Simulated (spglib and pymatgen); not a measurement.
SrAl$_{9}$Co$_{2}$: hexagonal, a = 7.8430 Å, b = 7.8430 Å, c = 3.8974 Å, α = 90.00°, β = 90.00°, γ = 120.00°.

Q: Give the spacings of the planes (012) and (223) and the angle between them.

A: d(012) = 1.873 Å, d(223) = 1.083 Å, angle between normals 21.1°; both lie in the zone [-1 4 -2].

Q: Give the spacings of the planes (120) and (-1 3 -2) and the angle between them.

A: d(120) = 2.567 Å, d(-1 3 -2) = 1.552 Å, angle between normals 61.6°; both lie in the zone [-4 2 5].

Q: Give the spacings of the planes (-1 1 1) and (310) and the angle between them.

A: d(-1 1 1) = 3.380 Å, d(310) = 1.884 Å, angle between normals 97.9°; both lie in the zone [-1 3 -4].

Coordinates from mp-16491 of the Materials Project (computed, not measured). By spglib and pymatgen, symprec 0.01 Å.
